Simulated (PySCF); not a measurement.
Gas-phase reaction: GaNH₂ + 2 NH₂ → GaH₃.NH₃ + 2 N

Method: PySCF energies plus ideal-gas RRHO corrections (1 bar). † marks an energy on the PBE0/def2-TZVP geometry and frequencies; other levels use their own. CCSD(T) freezes the core. Open shells (unrestricted): NH₂ (multiplicity 2), N (multiplicity 4); the rest are closed-shell singlets. B3LYP is the form with VWN-RPA correlation. Ga: all electrons, no relativistic terms. Adducts (GaH₃.NH₃) have no counterpoise correction, and HF, PBE, BLYP, B3LYP and PBE0 lack dispersion. GaNH₂, GaH₃.NH₃: computed as isolated molecules; such fragments, hydroxides, amides, oligomers or adducts are transient or little studied in the gas. CCSD(T) isn't extrapolated to the basis-set limit; its ΔH°(298 K) is 354.0 kJ in def2-SVP and 423.8 kJ in def2-TZVPP. The harmonic model lacks anharmonicity and excited electronic states, which grow with temperature; levels with a mode under 35 cm⁻¹ are left out. Soft modes under 120 cm⁻¹ make the harmonic entropy rough for GaH₃.NH₃.

| level | ΔE electronic, kJ | ΔH°(298 K), kJ | ΔS°(298 K), J/K | ΔG°(2000 K), kJ |
|---|---|---|---|---|
| B3LYP/def2-TZVP† | 542 | 532 | -50 | 589 |
| CCSD(T)/def2-SVP† | 364 | 354 | -50 | 412 |
| HF/def2-TZVP† | 145 | 134 | -50 | 192 |
| M06-2X/def2-TZVP† | 492 | 482 | -50 | 539 |
| PBE/def2-SVP | 545 | 536 | -52 | 595 |
| PBE0/def2-QZVP† | 527 | 516 | -50 | 574 |
| r2SCAN/def2-TZVP† | 490 | 479 | -50 | 537 |
| LDA/def2-TZVP† | 604 | 594 | -50 | 651 |
ΔH° is lowest at HF/def2-TZVP† and highest at LDA/def2-TZVP†. No reference value is set beside these.
